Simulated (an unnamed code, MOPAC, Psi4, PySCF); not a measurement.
Molecule: NaO (charge 0, doublet). SMILES: [Na][O]
Geometry: optimised at B3LYP-D3(BJ)/def2-TZVP (unnamed code).

Wanted: vertical ionisation energy to the triplet, in eV. Set-up: non-relativistic; PM7 with its own dispersion and hydrogen-bond terms; UHF or UKS for open shells; 6-311+G** with 5d, 6d on Na to Ar in the unnamed code; spin-orbit terms left out; each state is the SCF solution reached for its charge and spin; frozen cores in correlated levels; six Cartesian d functions in 6-31G* and its kin unless marked 5d. Ab initio and DFT rows: single points at B3LYP-D3(BJ) geometries (unnamed code). Semi-empirical rows: differences of heats of formation at the shared geometry for vertical values.

```
level               program  vertical ionisation energy to the triplet (eV)
------------------  -------  ----------------------------------------------
AM1                   MOPAC                                            7.87
PM3                   MOPAC                                            7.95
PM6                   MOPAC                                            6.54
PM7                   MOPAC                                            8.10
MNDO                  MOPAC                                            7.66
HF/6-31G*           unnamed                                            5.60
HF/6-311+G**        unnamed                                            5.86
B3LYP/6-31G*        unnamed                                            7.75
B3LYP/6-311+G**     unnamed                                            8.14
M06-2X/6-31G* (5d)    PySCF                                            7.49
wB97X-D/6-31G*         Psi4                                            7.51
MP2/6-31G*          unnamed                                            7.06
MP2/6-311+G**       unnamed                                            7.41
B3LYP/def2-TZVPD    unnamed                                            8.14
M06-2X/def2-TZVPD     PySCF                                            7.90
wB97X-V/def2-TZVPD  unnamed                                            7.93
```

No value to compare with is used here. The 13 habitual levels span 5.60 (HF/6-31G*) to 8.14 eV (B3LYP/6-311+G**); wB97X-V/def2-TZVPD gives 7.93.

The levels are drawn from those run, B3LYP/6-31G* more often than the rest, none by its result; left out are runs that failed, that the program found above a lower state of the same kind, or whose <S^2> lies over 0.5 above the pure value.
